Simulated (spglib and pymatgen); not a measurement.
Simulated powder pattern, Co Kα, λ = 1.79026 Å (kinematic, ideal powder, no thermal factors, no anomalous dispersion; the 14 strongest lines at most, above 1 %, up to 2θ = 90°):

| 2θ (°) | I/Imax (%) |
|---|---|
| 18.15 | 10 |
| 30.65 | 100 |
| 36.11 | 55 |
| 36.78 | 29 |
| 39.85 | 55 |
| 50.18 | 10 |
| 55.35 | 38 |
| 62.48 | 13 |
| 63.37 | 30 |
| 63.81 | 13 |
| 64.50 | 8.0 |
| 65.82 | 13 |
| 73.09 | 17 |
| 87.13 | 8.6 |

Pick the candidate that matches the pattern.
(A) V2O5, Pnma (No. 62), a = 9.9843 Å, b = 3.5724 Å, c = 9.9715 Å, α = β = γ = 90.00°
(B) HfO2, Pbca (No. 61), a = 5.0377 Å, b = 9.9722 Å, c = 5.2024 Å, α = β = γ = 90.00°
(C) SnO, Pmn2₁ (No. 31), a = 3.3550 Å, b = 5.6741 Å, c = 4.2220 Å, α = β = γ = 90.00°
(D) SnCl2, P2₁/c (No. 14), a = 9.6305 Å, b = 4.3246 Å, c = 15.9844 Å, α = γ = 90.00°, β = 90.05°

C, SnO, Pmn2₁ (No. 31), a = 3.3550 Å, b = 5.6741 Å, c = 4.2220 Å, α = β = γ = 90.00°

Other candidates: HfO2, DFT-relaxed, Materials Project mp-1858; V2O5, DFT-relaxed, Materials Project mp-25288; SnCl2, DFT-relaxed, Materials Project mp-29179.

Structure: Materials Project mp-545552, relaxed with DFT. By spglib and pymatgen, symprec 0.01 Å.
